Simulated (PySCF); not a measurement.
Gas-phase reaction: 5 CH2NH ⇌ 5 N + C2H3 (vinyl) + 3 CH4

Energies from PySCF, thermal terms from the rigid-rotor harmonic-oscillator model, ideal gas at 1 bar. † marks an energy on the PBE0/def2-TZVP geometry and frequencies; other levels use their own. Open shells (unrestricted): N (multiplicity 4), C2H3 (vinyl) (multiplicity 2); the rest are closed-shell singlets. B3LYP is the form with VWN-RPA correlation. CH2NH: computed as isolated molecules; such fragments, hydroxides, amides, oligomers or adducts are transient or little studied in the gas.

PBE/def2-SVP gives ΔH°(298 K) = 2217 kJ.

Q: What do ωB97X-V/def2-TZVP†, r2SCAN/def2-TZVP†, B3LYP/def2-TZVP† give?

A: ωB97X-V/def2-TZVP†: 2017 kJ; r2SCAN/def2-TZVP†: 1909 kJ; B3LYP/def2-TZVP†: 2015 kJ. For scale, ΔH°(298 K) is 2217 kJ at this level, 2020 kJ at ωB97M-V/def2-TZVP†, and runs from 1909 to 3797 kJ over the 14 levels computed († marks an energy on the PBE0/def2-TZVP geometry).
